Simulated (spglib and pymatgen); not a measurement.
**LiCd₃ in P6₃/mmc**

Space group P6₃/mmc (No. 194); a = b = 6.110 Å, c = 4.849 Å, α = β = 90.00°, γ = 120.00°

```
atom  site  symmetry       x       y       z
----  ----  --------  ------  ------  ------
Li      2d      -6m2  0.6667  0.3333  0.2500
Cd      6h       mm2  0.1699  0.3398  0.2500
```

Expand the sites to the full conventional cell.

8 atoms, in fractional coordinates:

```tsv
atom	x	y	z
Li	0.3333	0.6667	0.7500
Li	0.6667	0.3333	0.2500
Cd	0.1699	0.3398	0.2500
Cd	0.1699	0.8301	0.2500
Cd	0.3398	0.1699	0.7500
Cd	0.6602	0.8301	0.2500
Cd	0.8301	0.1699	0.7500
Cd	0.8301	0.6602	0.7500
```

Structure: Materials Project mp-865612, relaxed with DFT. By spglib and pymatgen, symprec 0.01 Å.
